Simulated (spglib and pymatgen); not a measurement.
Total pair distribution g(r) of the ideal crystal, all pairs weighted alike, broadened by a Gaussian of σ = 0.08 Å:

(r (Å), g(r)): (2.3, 0.00); (2.4, 0.05); (2.5, 0.81); (2.6, 2.62); (2.7, 1.80); (2.8, 0.26); (2.9, 0.01); (3.0, 0.01); (3.1, 0.27); (3.2, 3.01); (3.3, 6.97); (3.4, 3.39); (3.5, 0.35); (3.6, 0.01); (3.7, 0.00); (3.8, 0.04); (3.9, 0.48); (4.0, 1.18); (4.1, 0.61); (4.2, 0.07); (4.3, 0.02); (4.4, 0.44); (4.5, 2.21); (4.6, 2.42); (4.7, 1.35); (4.8, 1.68); (4.9, 0.69); (5.0, 0.06); (5.1, 0.10); (5.2, 0.53); (5.3, 0.60); (5.4, 0.19); (5.5, 0.68); (5.6, 2.26); (5.7, 1.61); (5.8, 0.25); (5.9, 0.35); (6.0, 2.17)

Q: To which candidate does the pair distribution belong?
(A) Ce(CuSn)2, P4/nmm, origin choice 1 (No. 129), a = b = 4.4676 Å, c = 10.5724 Å, α = β = γ = 90.00°
(B) Eu(CuSn)2, C2/m (No. 12), a = 11.1735 Å, b = 4.2903 Å, c = 4.7566 Å, α = γ = 90.00°, β = 108.69°
(C) CeCuSn, P6₃/mmc (No. 194), a = b = 4.5563 Å, c = 8.0209 Å, α = β = 90.00°, γ = 120.00°
(D) CuSnF6, P-1 (No. 2), a = 4.9895 Å, b = 5.0410 Å, c = 5.3970 Å, α = 63.57°, β = 89.79°, γ = 61.79°

A: C, CeCuSn, P6₃/mmc (No. 194), a = b = 4.5563 Å, c = 8.0209 Å, α = β = 90.00°, γ = 120.00°

Other candidates: CuSnF6, DFT-relaxed, Materials Project mp-4701; Ce(CuSn)2, DFT-relaxed, Materials Project mp-1080173; Eu(CuSn)2, DFT-relaxed, Materials Project mp-1069357.

Structure: Materials Project mp-22761, relaxed with DFT. By spglib and pymatgen, symprec 0.01 Å.
